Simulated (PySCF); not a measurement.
Gas-phase reaction: 3 (CH₃)₂NH ⇌ 2 (CH₃)₃N + NH₃

Computed with PySCF (xtb for GFN2) and rigid-rotor harmonic-oscillator thermochemistry at 1 bar. † marks an energy on the PBE0/def2-TZVP geometry and frequencies; other levels use their own. MP2 freezes the core. 6-31G* has spherical d functions here. All species are closed-shell singlets. MP2 isn't extrapolated to the basis-set limit.

```
level               ΔH°(298 K), kJ
------------------  --------------
GFN2-xTB                       -37
HF/6-31G*               (withheld)
MP2/def2-TZVPP†         (withheld)
PBE/def2-TZVP†          (withheld)
PBE0/def2-QZVP†                -34
PBE0/def2-SVP†                 -27
PBE0/def2-TZVP                 -33
r2SCAN/def2-TZVP†       (withheld)
ωB97M-V/def2-TZVP†             -42
ωB97X-V/def2-TZVP†             -39
```

Problem. What belongs in the gaps?

Solution. 
- HF/6-31G*, ΔH°(298 K), kJ: -21
- MP2/def2-TZVPP†, ΔH°(298 K), kJ: -53
- PBE/def2-TZVP†, ΔH°(298 K), kJ: -33
- r2SCAN/def2-TZVP†, ΔH°(298 K), kJ: -41
